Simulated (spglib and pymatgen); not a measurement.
This cell was written in a non-standard basis with a shifted origin.

```yaml
crystal:
  lattice:
    - [8.34808, 0.55475, 8.57712]
    - [8.86131, -3.13602, 5.79505]
    - [6.83609, 5.19598, 2.14099]
  atoms:
    - { symbol: Pr, position: [0.57594, 0.03860, 0.83911] }
    - { symbol: Pr, position: [0.49292, 0.51142, 0.42213] }
    - { symbol: Pr, position: [0.96574, 0.53860, 0.44931] }
    - { symbol: Pr, position: [0.10312, 0.01142, 0.81193] }
    - { symbol: Pt, position: [0.66781, 0.73272, 0.24724] }
    - { symbol: Pt, position: [0.48563, 0.23272, 0.42942] }
    - { symbol: Pt, position: [0.40105, 0.81730, 0.01400] }
    - { symbol: Pt, position: [0.58323, 0.31730, 0.83182] }
    - { symbol: Sn, position: [0.02450, 0.20117, 0.39055] }
    - { symbol: Sn, position: [0.19204, 0.70117, 0.22301] }
    - { symbol: Sn, position: [0.04436, 0.34885, 0.87069] }
    - { symbol: Sn, position: [0.87682, 0.84885, 0.03823] }
```

### Question
Determine the space group and list the independent atoms.

### Answer
Orthorhombic, point group mmm, Pearson symbol oP12; the primitive cell holds 12 atoms. Sites, in one of the equivalent choices of origin:

Space group Pnma (No. 62); a = 7.5292 Å, b = 4.6503 Å, c = 8.0778 Å, α = β = γ = 90.00°

```tsv
atom	site	symmetry	x	y	z
Pr	4c	.m.	0.0136	0.2500	0.3051
Sn	4c	.m.	0.1762	0.2500	0.9162
Pt	4c	.m.	0.2077	0.7500	0.0911
```

Structure: Materials Project mp-21453, relaxed with DFT. Analysis: spglib and pymatgen, 0.01 Å.
